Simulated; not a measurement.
Input (RPA@PBE/cc-pVQZ):

Input for the program:
```yaml
crystal:
  periodic: [false, false, false]
  atoms:
    - {symbol: C, position_ang: [0.41466782, 0.50158874, 0.00509006]}
    - {symbol: C, position_ang: [0.07856360, -0.84556659, -0.00881808]}
    - {symbol: O, position_ang: [0.64057280, 1.63119465, 0.01676927]}
    - {symbol: O, position_ang: [-1.12649914, -1.18078062, -0.01193652]}
    - {symbol: H, position_ang: [0.92802219, -1.53944518, -0.01629389]}
basis:
  gaussian:
    orbitals: cc-pVQZ
hamiltonian:
  xc: pbe
magnetization: {spin_polarized: true, initial_magnetization: 1}
correlation: {method: rpa, electrons: outside_noble_gas}
```

End of the output:

```
integrals: 0.65 GiB planned
1524 factors; integrals over basis functions are off by at most 1.1e-3 eV
mean field: 1.42 GiB planned
mean field evaluation 1: about -6172.0204 eV, gradient 4.1e1 eV
mean field evaluation 2: about -6172.0196 eV, gradient 4.1e1 eV
mean field evaluation 4: about -6169.9517 eV, gradient 4.4e1 eV
mean field evaluation 8: about -6178.2344 eV, gradient 1.8e0 eV
mean field evaluation 16: about -6178.2467 eV, gradient 1.4e-3 eV
mean field evaluation 32: about -6176.4307 eV, gradient 1.8e0 eV
mean field evaluation 64: about -6152.2433 eV, gradient 5.4e1 eV
mean field -6178.24674365 eV, -227.0463800629 hartree, gradient 8.8e-6 eV, S^2 0.752678; 3 other end points of the search recorded, 0 dependent functions left out
4 core orbitals not correlated
reference -6150.18405088 eV, -226.0150951253 hartree; 11, 10 occupied and 235, 236 virtual orbitals, 1524 factors
Total energy: -6184.23854957 eV, -227.2665748694 hartree
```

It need not be the lowest isomer of its formula.
